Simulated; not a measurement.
DFT, PBE, plane waves, the program's default PAW files: P, long cell, atoms displaced (from the phase in space group 166, mp-130) (P30), 30 atoms. Basis and mesh were picked for this test and aren't claimed converged.

```
Item                                                             Value
------------------------------  --------------------------------------
cell                            3.71, 3.71, 55.65 Å; 55.4, 55.4, 55.4°
distance to the nearest atom                            2.22 to 2.29 Å
task                                                      single point
k mesh                                                           6×6×1
hamiltonian.xc                                                     pbe
kind of files                                                      paw
scf.occupations.method                                     fermi_dirac
scf.occupations.width                                          0.05 eV
scf.initial_density.chi_scale                                      0.1
output.forces                                                     true
binding of workers (--pin)                                         off
k-point pools (--kpoint-pools)                                       1
memory maximum (--max-ram)                                        8GiB
accuracy                                              medium (default)
basis.precision                                         auto (default)
basis.xc_grid                                              2 (default)
scf.eigensolver.kind                                    auto (default)
scf.convergence.dr2_threshold                    4.84312e-07 (default)
scf.lower_state_search                                 light (default)
k-points after symmetry                                             20
bands at the start                                                 105
electrons                                                          150
plane waves at Γ                                                  9449
cutoff (eV)                                                        420
FFT grid                                                     25×25×375
symmetry operations                                                  1
```

Settings of this run: scf.mixing.algorithm = anderson, scf.mixing.preconditioner = auto, scf.mixing.ndim = 1, scf.algorithm = auto; 4 threads.

```
iteration  dr2 (eV)     Hψ
---------  --------  -----
1            3.85e0  11520
2            1.50e0   2420
3           5.90e-1   1908
4           2.35e-1   1935
5           9.58e-2   1900
6           4.02e-2   1906
7           1.74e-2   1953
8           7.73e-3   1972
9           3.54e-3   1957
10          1.66e-3   1908
11          7.95e-4   1904
12          3.88e-4   1928
13          1.92e-4   1937
14          9.68e-5   1933
15          4.94e-5   1906
16          2.56e-5   1923
17          1.35e-5   1938
18          7.21e-6   1910
19          3.92e-6   1934
20          2.17e-6   1922
21          1.22e-6   1923
22          7.01e-7   1947
23          4.09e-7   4803
```

It converged after 23 SCF iterations (all cycles of the run, searches included).

### Question
The cycle is slow. Which setting should be changed?

### Answer
Several could match; the one computed here: scf.mixing.ndim = not set (10 SCF iterations (all cycles of the run, searches included)) or scf.mixing.ndim = 4 (10 SCF iterations (all cycles of the run, searches included)) or scf.mixing.ndim = 16 (10 SCF iterations (all cycles of the run, searches included)), all else kept. With more settings changed, the fewest of all runs of this system: scf.mixing.algorithm = auto (default), scf.mixing.preconditioner = kerker_dos, scf.mixing.ndim = not set (7). The first change moves the result by: energy under 0.001 meV/atom, forces (largest component) 0.029 meV/Å. Counts are of single runs.

Keys are those of the program.
